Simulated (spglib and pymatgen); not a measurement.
Total pair distribution g(r) of the ideal crystal, all pairs weighted alike, broadened by a Gaussian of σ = 0.08 Å:

(r (Å), g(r)): (1.8, 0.00); (1.9, 0.18); (2.0, 1.59); (2.1, 3.01); (2.2, 1.20); (2.3, 0.12); (2.4, 0.20); (2.5, 0.69); (2.6, 0.97); (2.7, 0.98); (2.8, 1.01); (2.9, 2.80); (3.0, 3.08); (3.1, 1.34); (3.2, 0.73); (3.3, 0.51); (3.4, 0.78); (3.5, 1.29); (3.6, 1.20); (3.7, 0.42); (3.8, 0.04); (3.9, 0.03); (4.0, 0.37); (4.1, 1.19); (4.2, 1.54); (4.3, 1.21); (4.4, 0.73); (4.5, 0.71); (4.6, 0.94); (4.7, 1.05); (4.8, 1.46); (4.9, 1.89); (5.0, 1.68); (5.1, 1.19); (5.2, 0.94); (5.3, 0.78); (5.4, 0.60); (5.5, 0.27); (5.6, 0.37); (5.7, 0.84); (5.8, 1.75); (5.9, 1.58); (6.0, 1.05)

To which candidate does the pair distribution belong?
(A) ZrPbO3, Pba2 (No. 32), a = 6.0423 Å, b = 11.9561 Å, c = 8.3861 Å, α = β = γ = 90.00°
(B) SrMnO3, C222₁ (No. 20), a = 5.5513 Å, b = 9.5729 Å, c = 9.2891 Å, α = β = γ = 90.00°
(C) SrZrO3, Cmcm (No. 63), a = 8.1781 Å, b = 8.2686 Å, c = 8.2527 Å, α = β = γ = 90.00°
(D) SrH2O2, Pnma (No. 62), a = 9.8384 Å, b = 3.9130 Å, c = 6.0106 Å, α = β = γ = 90.00°

C, SrZrO3, Cmcm (No. 63), a = 8.1781 Å, b = 8.2686 Å, c = 8.2527 Å, α = β = γ = 90.00°

Other candidates: SrMnO3, DFT-relaxed, Materials Project mp-559975; SrH2O2, DFT-relaxed, Materials Project mp-27425; ZrPbO3, DFT-relaxed, Materials Project mp-647557.

Structure: Materials Project mp-3626, relaxed with DFT. Analysis: spglib and pymatgen, 0.01 Å.
